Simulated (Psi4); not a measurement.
Psi4 input (wB97X-D/6-311+G**):

```
memory 1500 MB

molecule {
0 1
C     1.61867500    0.01151400   -0.05790500
C     0.15210900    0.08236000    0.04169700
C    -0.93394300    0.66228200    0.42136100
C    -1.12049600   -0.63363000   -0.32277600
H     1.98897300   -0.90367400    0.41198800
H     1.92841200   -0.02334400   -1.10592000
H     2.09549300    0.86826300    0.41995400
H    -1.43204400    1.47774200    0.91417100
H    -1.40800900   -1.53412600    0.22085200
H    -1.47089500   -0.62001200   -1.35530900
symmetry c1
no_reorient
no_com
}

set {
  basis 6-311+G**
  reference rks
  scf_type df
  df_basis_scf def2-universal-jkfit
  dft_radial_points 99
  dft_spherical_points 590
  e_convergence 1e-8
  d_convergence 1e-7
  maxiter 150
}

e = energy('wb97x-d')
print_out(f'\nFINAL {e:.10f} DIPOLE {variable("CURRENT DIPOLE")[0]:.6f} {variable("CURRENT DIPOLE")[1]:.6f} {variable("CURRENT DIPOLE")[2]:.6f}\n')
```

Output:

```
   => Loading Basis Set <=

    Name: 6-311+G**
    Role: ORBITAL
    Keyword: BASIS
    atoms 1-4  entry C          line   129 file 6-311pgss.gbs
    atoms 5-10 entry H          line    42 file 6-311pgss.gbs

   => WB97X-D: Empirical Dispersion <=

    Chai and Head-Gordon Dispersion Correction
    Chai, J.-D.; Head-Gordon, M. (2010), J. Chem. Phys., 132: 6615-6620

        s6 =       1.000000

         ---------------------------------------------------------
                                   SCF
               by Justin Turney, Rob Parrish, Andy Simmonett
                          and Daniel G. A. Smith
                              RKS Reference
         ---------------------------------------------------------

  ==> Geometry <==

    Molecular point group: c1
    Full point group: C1

    Geometry (in Angstrom), charge = 0, multiplicity = 1:

       Center              X                  Y                   Z               Mass
    ------------   -----------------  -----------------  -----------------  -----------------
         C            1.618675000000     0.011514000000    -0.057905000000    12.000000000000
         C            0.152109000000     0.082360000000     0.041697000000    12.000000000000
         C           -0.933943000000     0.662282000000     0.421361000000    12.000000000000
         C           -1.120496000000    -0.633630000000    -0.322776000000    12.000000000000
         H            1.988973000000    -0.903674000000     0.411988000000     1.007825032230
         H            1.928412000000    -0.023344000000    -1.105920000000     1.007825032230
         H            2.095493000000     0.868263000000     0.419954000000     1.007825032230
         H           -1.432044000000     1.477742000000     0.914171000000     1.007825032230
         H           -1.408009000000    -1.534126000000     0.220852000000     1.007825032230
         H           -1.470895000000    -0.620012000000    -1.355309000000     1.007825032230

  Running in c1 symmetry.

  Rotational constants: A =      0.69217  B =      0.21337  C =      0.17396 [cm^-1]
  Rotational constants: A =  20750.85229  B =   6396.79288  C =   5215.30775 [MHz]
  Nuclear repulsion =  108.523944343086200

  Charge       = 0
  Multiplicity = 1
  Electrons    = 30
  Nalpha       = 15
  Nbeta        = 15

  ==> Algorithm <==

  SCF Algorithm Type is DF.
  DIIS enabled.
  MOM disabled.
  Fractional occupation disabled.
  Guess Type is SAD.
  Energy threshold   = 1.00e-08
  Density threshold  = 1.00e-07
  Integral threshold = 1.00e-12

  ==> Primary Basis <==

  Basis Set: 6-311+G**
    Blend: 6-311+G**
    Number of shells: 64
    Number of basis functions: 124
    Number of Cartesian functions: 128
    Spherical Harmonics?: true
    Max angular momentum: 2

  ==> DFT Potential <==

   => LibXC <=

    Version 7.1.2
    S. Lehtola, C. Steigemann, M. J. T. Oliveira, and M. A. L. Marques,  SoftwareX 7, 1–5 (2018) (10.1016/j.softx.2017.11.002)

   => Composite Functional: WB97X-D <=

    wB97X-D Hyb-GGA Exchange-Correlation Functional

    J.-D. Chai and M. Head-Gordon,  Phys. Chem. Chem. Phys. 10, 6615–6620 (2008) (10.1039/B810189B)

    Deriv               =              1
    GGA                 =           TRUE
    Meta                =          FALSE

    Exchange Hybrid     =           TRUE
    MP2 Hybrid          =          FALSE

   => Exchange-Correlation Functionals <=

    1.0000   wB97X-D range-separated functional

   => Exact (HF) Exchange <=

    0.7780            HF,LR [omega = 0.2000]
    0.2220               HF

   => LibXC Density Thresholds  <==

    XC_HYB_GGA_XC_WB97X_D:  1.00E-14

   => Molecular Quadrature <=

    Radial Scheme          =       TREUTLER
    Pruning Scheme         =           NONE
    Nuclear Scheme         =       TREUTLER

    Blocking Scheme        =         OCTREE
    BS radius alpha        =              1
    Pruning alpha          =              1
    Radial Points          =             99
    Spherical Points       =            590
    Total Points           =         555934
    Total Blocks           =           3904
    Max Points             =            256
    Max Functions          =            124
    Weights Tolerance      =       1.00E-15

   => Loading Basis Set <=

    Name: DEF2-UNIVERSAL-JKFIT
    Role: JKFIT
    Keyword: DF_BASIS_SCF
    atoms 1-4  entry C          line   198 file def2-universal-jkfit.gbs
    atoms 5-10 entry H          line    18 file def2-universal-jkfit.gbs

  ==> Integral Setup <==

  SCF_SUBTYPE=INCORE selected. In-core MEM_DF algorithm will be used.
  Using in-core AOs.

  ==> MemDFJK: Density-Fitted J/K Matrices <==

    J tasked:                   Yes
    K tasked:                   Yes
    wK tasked:                  Yes
    Omega:                2.000E-01
    Algorithm:                 Core
    Schwarz Cutoff:           1E-12
    Mask sparsity (%):       0.4553
    Fitting Condition:        1E-10

   => Auxiliary Basis Set <=

  Basis Set: DEF2-UNIVERSAL-JKFIT
    Blend: DEF2-UNIVERSAL-JKFIT
    Number of shells: 136
    Number of basis functions: 408
    Number of Cartesian functions: 476
    Spherical Harmonics?: true
    Max angular momentum: 4

  Cached 50.0% of DFT collocation blocks in 0.813 [GiB].

  Minimum eigenvalue in the overlap matrix is 1.7673438202E-05.
  Reciprocal condition number of the overlap matrix is 1.8791392511E-06.
    Using symmetric orthogonalization.

  ==> Pre-Iterations <==

  SCF Guess: Superposition of Atomic Densities via on-the-fly atomic UHF (no occupation information).

   -------------------------
    Irrep   Nso     Nmo
   -------------------------
     A        124     124
   -------------------------
    Total     124     124
   -------------------------

  ==> Iterations <==

                           Total Energy        Delta E     RMS |[F,P]|

   @DF-RKS iter SAD:  -155.31306851372722   -1.55313e+02   0.00000e+00
   @DF-RKS iter   1:  -155.66514414801549   -3.52076e-01   5.67921e-03 DIIS/ADIIS
   @DF-RKS iter   2:  -155.78916912394951   -1.24025e-01   4.24997e-03 DIIS/ADIIS
   @DF-RKS iter   3:  -155.92768156295682   -1.38512e-01   4.36882e-04 DIIS/ADIIS
   @DF-RKS iter   4:  -155.92875420968656   -1.07265e-03   2.54196e-04 DIIS/ADIIS
   @DF-RKS iter   5:  -155.92922930984435   -4.75100e-04   4.90618e-05 DIIS
   @DF-RKS iter   6:  -155.92924900360302   -1.96938e-05   1.73741e-05 DIIS
   @DF-RKS iter   7:  -155.92925164361992   -2.64002e-06   2.24402e-06 DIIS
   @DF-RKS iter   8:  -155.92925173162016   -8.80002e-08   7.52548e-07 DIIS
   @DF-RKS iter   9:  -155.92925173865746   -7.03730e-09   3.60509e-07 DIIS
   @DF-RKS iter  10:  -155.92925173988706   -1.22961e-09   5.99752e-08 DIIS
  Energy and wave function converged.

  ==> Post-Iterations <==

   Electrons on quadrature grid:
      Ntotal   =   30.0000002416 ; deviation = 2.416e-07

    Orbital Energies [Eh]
    ---------------------

    Doubly Occupied:

       1A    -10.300002     2A    -10.292349     3A    -10.285881
       4A    -10.285561     5A     -0.972227     6A     -0.833876
       7A     -0.686867     8A     -0.624296     9A     -0.556016
      10A     -0.533932    11A     -0.516682    12A     -0.490659
      13A     -0.414185    14A     -0.365277    15A     -0.320071

    Virtual:

      16A      0.069655    17A      0.077299    18A      0.080062
      19A      0.087894    20A      0.107223    21A      0.108819
      22A      0.113274    23A      0.131827    24A      0.145599
      25A      0.153421    26A      0.164673    27A      0.183524
      28A      0.190266    29A      0.200872    30A      0.214793
      31A      0.231089    32A      0.239935    33A      0.244048
      34A      0.252647    35A      0.259603    36A      0.292725
      37A      0.304097    38A      0.307860    39A      0.333267
      40A      0.336606    41A      0.377454    42A      0.458895
      43A      0.504142    44A      0.511185    45A      0.535712
      46A      0.546859    47A      0.561164    48A      0.634863
      49A      0.644375    50A      0.665692    51A      0.672493
      52A      0.691503    53A      0.706203    54A      0.713053
      55A      0.750485    56A      0.752660    57A      0.758738
      58A      0.816084    59A      0.827893    60A      0.871230
      61A      0.930435    62A      0.981155    63A      1.029853
      64A      1.073480    65A      1.076935    66A      1.135836
      67A      1.314945    68A      1.384169    69A      1.409077
      70A      1.425414    71A      1.510827    72A      1.515783
      73A      1.534865    74A      1.585882    75A      1.602543
      76A      1.665840    77A      1.673898    78A      1.718096
      79A      1.750282    80A      1.774779    81A      1.801715
      82A      1.845106    83A      1.847988    84A      1.895162
      85A      1.952797    86A      2.062501    87A      2.106016
      88A      2.126291    89A      2.150133    90A      2.186671
      91A      2.259236    92A      2.313848    93A      2.419961
      94A      2.455416    95A      2.525885    96A      2.563807
      97A      2.597699    98A      2.610311    99A      2.629804
     100A      2.645010   101A      2.645835   102A      2.667180
     103A      2.728656   104A      2.804490   105A      2.808729
     106A      2.879002   107A      2.970963   108A      2.991693
     109A      3.039270   110A      3.075680   111A      3.093561
     112A      3.198711   113A      3.397373   114A      3.629786
     115A      3.719510   116A      3.820824   117A      3.905466
     118A      3.922187   119A      4.261676   120A      4.484484
     121A     23.817230   122A     24.040918   123A     24.089416
     124A     24.687174

    Final Occupation by Irrep:
              A
    DOCC [    15 ]
    NA   [    15 ]
    NB   [    15 ]

  @DF-RKS Final Energy:  -155.92925173988706

   => Energetics <=

    Nuclear Repulsion Energy =            108.5239443430861996
    One-Electron Energy =                -422.9300284141245356
    Two-Electron Energy =                 174.7706827690958278
    DFT Exchange-Correlation Energy =     -16.2912562166933519
    Empirical Dispersion Energy =          -0.0025942212512366
    VV10 Nonlocal Energy =                  0.0000000000000000
    Total Energy =                       -155.9292517398870643

Computation Completed

Properties will be evaluated at   0.000000,   0.000000,   0.000000 [a0]

Properties computed using the SCF density matrix

 Multipole Moments:

 ------------------------------------------------------------------------------------
     Multipole            Electronic (a.u.)      Nuclear  (a.u.)        Total (a.u.)
 ------------------------------------------------------------------------------------

 L = 1.  Multiply by 2.5417464519 to convert [e a0] to [Debye]
 Dipole X            :          0.3445202            0.0000000            0.3445202
 Dipole Y            :          0.1046086            0.0000094            0.1046180
 Dipole Z            :          0.0469328           -0.0000038            0.0469290
 Magnitude           :                                                    0.3630998

 ------------------------------------------------------------------------------------

FINAL -155.9292517399 DIPOLE 0.344520 0.104618 0.046929

*** Psi4 exiting successfully. Buy a developer a beer!
```

The geometry given is a B3LYP-D3(BJ)/def2-TZVP minimum.
